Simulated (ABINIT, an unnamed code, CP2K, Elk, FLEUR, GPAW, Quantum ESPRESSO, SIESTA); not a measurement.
# MoS2 (P1, 6 atoms in the cell) computed with different codes at matched settings

Self-consistent single point.

```
MoS2
1.0
    1.58000    -2.73664     0.00000
    1.58000     2.73664     0.00000
    0.00000     0.00000    12.30000
Mo S
2 4
Direct
  0.34278   0.69003   0.25370
  0.68232   0.34802   0.75017
  0.32003   0.66854   0.87488
  0.66878   0.31721   0.37656
  0.66217   0.33168   0.12156
  0.32392   0.64451   0.62313
```

All programs got the same cell, k-point mesh and kind of occupations (in the unnamed code's words: kpoints.mp_grid.grid = 5 5 1; scf.occupations.method = fermi_dirac; scf.occupations.width = 0.01 eV); potentials, basis and cutoffs are each program's usual ones.

```
code                                                                                                                                model  pressure (GPa)  largest force (eV/Å)  gap on the mesh (eV)  k-points           cutoff
----------------  -----------------------------------------------------------------------------------------------------------------------  --------------  --------------------  --------------------  --------  ---------------
GPAW                                                                                         PBE, GPAW PAW datasets PBE (gpaw-data 1.0.1)            4.38                 2.636                 0.877        13           600 eV
unnamed                                                                                                            PBE, default PAW files            4.42                 2.630                 0.881        13           420 eV
Elk                                        PBE, all-electron FP-LAPW, Elk's shipped species files, APW+lo basis with extra local orbitals               –                     –                 0.881        25       rgkmax 7.5
FLEUR                                                                        PBE, all-electron FLAPW (FLEUR), scalar-relativistic valence               –                 2.642                 0.885        13  Kmax 4.1 1/bohr
ABINIT                                                           PBE, norm-conserving pseudopotentials (PseudoDojo nc-sr-05 PBE standard)            4.50                 2.637                 0.885        13          1088 eV
CP2K                                                              PBE, GPW, DZVP-MOLOPT-SR-GTH basis, GTH-PBE potentials (GTH_POTENTIALS)            4.40                 2.694                 0.912        13      grid 500 Ry
Quantum ESPRESSO                                                          PBE, PseudoDojo standard norm-conserving (PBE) pseudopotentials            4.50                 2.637                 0.885        13            80 Ry
SIESTA            GGA PBE, numerical atomic orbitals TZP, PseudoDojo PBE standard norm-conserving potentials (rewritten from UPF to PSML)            5.97                 2.750                 0.926        13      grid 350 Ry
```

Size of the force on each atom (eV/Å): Sizes of forces hide their directions.

```json
[
 {"code": "GPAW", "Mo1": "2.636", "Mo2": "1.736", "S3": "1.074", "S4": "1.646", "S5": "1.016", "S6": "0.978"},
 {"code": "unnamed code", "Mo1": "2.630", "Mo2": "1.735", "S3": "1.069", "S4": "1.639", "S5": "1.019", "S6": "0.977"},
 {"code": "FLEUR", "Mo1": "2.642", "Mo2": "1.741", "S3": "1.082", "S4": "1.659", "S5": "1.014", "S6": "0.983"},
 {"code": "ABINIT", "Mo1": "2.637", "Mo2": "1.740", "S3": "1.078", "S4": "1.649", "S5": "1.014", "S6": "0.981"},
 {"code": "CP2K", "Mo1": "2.694", "Mo2": "1.777", "S3": "1.124", "S4": "1.708", "S5": "1.010", "S6": "1.011"},
 {"code": "Quantum ESPRESSO", "Mo1": "2.637", "Mo2": "1.740", "S3": "1.078", "S4": "1.649", "S5": "1.014", "S6": "0.981"},
 {"code": "SIESTA", "Mo1": "2.750", "Mo2": "1.806", "S3": "1.297", "S4": "1.898", "S5": "0.860", "S6": "1.106"}
]
```

A dash marks a value that a program does not give, or that is left out as unsure.

Gaps are read on the mesh.

The spread over the programs that give each value: pressure within 1.59 GPa; largest force within 0.120 eV/Å; gap on the mesh within 0.049 eV.

The starting cell has typed, rounded lattice constants, without a prior relaxation at this level. Its atoms were displaced at random from the sites of space group no. 194. On the unnamed code's run: In the base run, with a pressure of about 4 GPa the cell is away from its equilibrium volume at this level. In the base run, forces exceed 1 eV/Å.

Question: Why do the programs differ, and what cannot be compared?

Answer: Differences of this kind can come from the potentials, where these differ, and from what each basis and cutoff leave unconverged. The zero of total energies and Fermi levels follows the potentials and each program's conventions, so they are not compared here. CP2K and SIESTA use small atom-centred bases, whose incompleteness enters pressures, forces and empty levels differently from a plane-wave cutoff. Elk and FLEUR treat all electrons, but the usual bases taken here (sphere radii, linearisation, local orbitals, empty states) were not tested for convergence, so the values are no reference for the others. The unnamed code's pressure is given at a fixed set of plane waves, as the other plane-wave codes print theirs. The programs reduce the same mesh by symmetry to different extents, which changes the work and not the result. In the pressure, SIESTA (by 1.51) lies more than 1 GPa from the median of the plane-wave programs. In the force vectors, SIESTA (by 0.318) lies more than 0.08 eV/Å from the median of the plane-wave programs.

The shared mesh is coarse (it stands for a supercell whose shortest vector is 12 Å), so the values are not converged in it.

The unnamed code is a first-principles code.

Keys are those of the unnamed code.
